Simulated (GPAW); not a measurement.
Input and output of a self-consistent single point for LiI (I4mm, 2 atoms in the cell) (GPAW).

Method of the run: PBE, GPAW PAW datasets PBE (gpaw-data 1.0.1) (plane waves; GPAW).

The change in words: 1 x 1 x 1 supercell, one Li atom moved by 0.02 angstrom along z. Reference geometry:
```
LiI
1.0
    0.00000     3.02505     3.02505
    3.02505     0.00000     3.02505
    3.02505     3.02505     0.00000
Li I
1 1
Direct
  0.00000   0.00000   0.00000
  0.50000   0.50000   0.50000
```

Reference input (self-consistent single point, DFT PBE, plane waves, GPAW PAW datasets PBE (gpaw-data 1.0.1)): mode = pw; ecut = 550 eV; xc = PBE; kpts = 7 7 7; mesh shift (steps) = 0 0 0; occupations.name = fermi-dirac; occupations.width = 0.05 eV; nbands = -4; convergence.bands = -2; symmetry.symmorphic = false; symmetry.tolerance = 0.0005; maxiter = 100. This run's input differs from it in these lines:

```diff
@@ -8,3 +8,3 @@
                     [3.025050, 3.025050, 0.000000]],
-              positions=[[0.000000, 0.000000, 0.000000],
+              positions=[[-0.000000, -0.000000, 0.020002],
                          [3.025050, 3.025050, 3.025050]],
```

The program printed (abridged):

```
     iter     time        total  log10-change:
                         energy   eigst   dens
iter:   1 --:--:--    -5.786845   +0.06
iter:   2 --:--:--    -5.788822   -0.56  -1.36
iter:   3 --:--:--    -5.803698   -1.20  -1.38
iter:   4 --:--:--    -5.803652   -1.06  -2.24
iter:   5 --:--:--    -5.803652c  -1.42  -2.55
iter:   6 --:--:--    -5.803531c  -1.44  -2.43
iter:   7 --:--:--    -5.803533c  -2.23  -3.33
iter:   8 --:--:--    -5.803532c  -2.74  -3.33
iter:   9 --:--:--    -5.803525c  -2.85  -3.29
iter:  10 --:--:--    -5.803525c  -2.87  -3.90
iter:  11 --:--:--    -5.803524c  -2.97  -3.93
iter:  12 --:--:--    -5.803524c  -3.12  -4.31c
iter:  13 --:--:--    -5.803524c  -3.38  -4.87c
iter:  14 --:--:--    -5.803524c  -3.54  -4.98c
iter:  15 --:--:--    -5.803524c  -3.89  -5.06c
iter:  16 --:--:--    -5.803524c  -4.31  -4.96c
   [... 9 lines left out ...]
iter:  26 --:--:--    -5.803524c  -3.31  -6.07c
iter:  27 --:--:--    -5.803524c  -4.55  -6.16c
iter:  28 --:--:--    -5.803524c  -5.53  -6.18c
iter:  29 --:--:--    -5.803524c  -6.61  -6.36c
iter:  30 --:--:--    -5.803524c  -7.57c -6.43c
Converged after 30 iterations.

Dipole moment: (-0.000000, -0.000000, -0.098675) |e|*Ang

Energy contributions relative to reference atoms: (reference = -193743.583487)

Kinetic:         +7.974674
Potential:       -8.274918
External:        +0.000000
XC:              -5.487644
Entropy (-ST):   -0.000000
Local:           -0.015636
SIC:             +0.000000
--------------------------
Free energy:     -5.803524
Extrapolated:    -5.803524

Showing only first 2 kpts
 Kpt  Band  Eigenvalues  Occupancy
  0     2      1.76765    2.00000
  0     3      1.76765    2.00000
  0     4      5.96717    0.00000
  0     5     10.11230    0.00000

  1     2      1.50790    2.00000
  1     3      1.50827    2.00000
  1     4      6.94601    0.00000
  1     5      9.06268    0.00000

Fermi level: 3.73905

Gap: 4.200 eV
Transition (v -> c):
  (s=0, k=0, n=3, [0.00, 0.00, 0.00]) -> (s=0, k=0, n=4, [0.00, 0.00, 0.00])
No difference between direct/indirect transitions
Energy (eV): -5.803524

Forces in eV/Ang:
  0 Li    0.00000    0.00000   -0.00523
  1 I     0.00000    0.00000    0.00522

Stress tensor:
     0.001734     0.000000     0.000000
     0.000000     0.001734     0.000000
     0.000000     0.000000     0.001688
Stress (GPa, Voigt): [0.2777 0.2777 0.2704 0.     0.     0.    ]
```

The run converged in 30 iterations. GPAW prints stress with tension positive. Against the reference run the free energy is nearly the same (within 1 meV/atom), the pressure stays at -0.28 GPa, the largest force goes from 0.000 to 0.005 eV/Å and the gap on the mesh stays at 4.200 eV.

The starting cell has typed, rounded lattice constants, without a prior relaxation at this level. Its lattice was rescaled by up to half a per cent. For this run, on top of that: 1 x 1 x 1 supercell, one Li atom moved by 0.02 angstrom along z. Spin-orbit coupling is off.

Cost on one core of a shared machine: roughly 30 s.
